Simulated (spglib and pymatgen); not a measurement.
Space group I4/mmm (No. 139); a = 4.1322 Å, b = 4.1322 Å, c = 15.9749 Å, α = 90.00°, β = 90.00°, γ = 90.00°

| atom | site | symmetry | x | y | z |
|---|---|---|---|---|---|
| Zr | 4c | mmm. | 0.0000 | 0.5000 | 0.0000 |
| Zr | 4e | 4mm | 0.0000 | 0.0000 | 0.3224 |
| Sb | 4e | 4mm | 0.0000 | 0.0000 | 0.1383 |

Q: Decompose the zone-centre vibrations into irreducible representations and say which are IR or Raman active.

A: Point group 4/mmm, 6 atoms in the primitive cell, 18 modes. Γ = 2A1g + 2Eg + 3A2u + B2u + 4Eu. Acoustic: A2u + Eu. IR active: 2A2u + 3Eu. Raman active: 2A1g + 2Eg. Silent: B2u. (Labels as in phonopy's character tables, standard setting.)

Coordinates from mp-31379 of the Materials Project (computed, not measured). By spglib and pymatgen, symprec 0.01 Å.
